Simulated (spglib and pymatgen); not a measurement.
Space group P6₃/mmc (No. 194); a = 3.4291 Å, b = 3.4291 Å, c = 6.7651 Å, α = 90.00°, β = 90.00°, γ = 120.00°

```
atom  site  symmetry       x       y       z
----  ----  --------  ------  ------  ------
Ti      2a      -3m.  0.0000  0.0000  0.0000
Se      2c      -6m2  0.3333  0.6667  0.2500
```

Question: Decompose the zone-centre vibrations into irreducible representations and say which are IR or Raman active.

Answer: Point group 6/mmm, 4 atoms in the primitive cell, 12 modes. Γ = B1g + E2g + 2A2u + B2u + 2E1u + E2u. Acoustic: A2u + E1u. IR active: A2u + E1u. Raman active: E2g. Silent: B1g + B2u + E2u. (Labels as in phonopy's character tables, standard setting.)

Coordinates from mp-568789 of the Materials Project (computed, not measured). (spglib and pymatgen; tolerance 0.01 Å.)
